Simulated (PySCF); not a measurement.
Gas-phase reaction: 2 CH3 ⇌ C2H6

Computed with PySCF and rigid-rotor harmonic-oscillator thermochemistry at 1 bar. Table values come from the NASA 1993 polynomials. † marks an energy on the PBE0/def2-TZVP geometry and frequencies; other levels use their own. MP2 and CCSD(T) freeze the core. Open shells (unrestricted): CH3 (multiplicity 2); the rest are closed-shell singlets. B3LYP is the form with VWN-RPA correlation. MP2 isn't extrapolated to the basis-set limit; its ΔH°(298 K) is -385.6 kJ in def2-SVP and -385.1 kJ in def2-TZVPP. CCSD(T) isn't extrapolated to the basis-set limit; its ΔH°(298 K) is -372.6 kJ in def2-SVP and -368.8 kJ in def2-TZVPP. The harmonic model lacks anharmonicity and excited electronic states, which grow with temperature; levels with a mode under 35 cm⁻¹ are left out. Internal rotation in C2H6 is treated as a harmonic vibration of one conformer, which makes the entropy rough.

```
level                ΔH°(298 K), kJ  minus table  ΔG°(1400 K), kJ
-------------------  --------------  -----------  ---------------
table                        -377.6            -           -143.9
B3LYP/def2-TZVP†             -354.2         23.4           -115.0
BLYP/def2-TZVP†              -349.1         28.5           -109.8
CCSD(T)/def2-TZVPP†          -368.8          8.8           -129.6
HF/def2-TZVP†                -243.9        133.7             -4.7
M06-2X/def2-TZVP†            -380.3         -2.7           -141.1
MP2/def2-SVP†                -385.6         -8.0           -146.3
PBE/def2-SVP                 -393.3        -15.7           -152.4
PBE0/def2-QZVP†              -368.2          9.4           -129.0
LDA/def2-TZVP†               -455.0        -77.4           -215.7
ωB97M-V/def2-TZVP†           -381.0         -3.4           -141.8
ωB97X-V/def2-TZVP†           -383.8         -6.2           -144.5
```
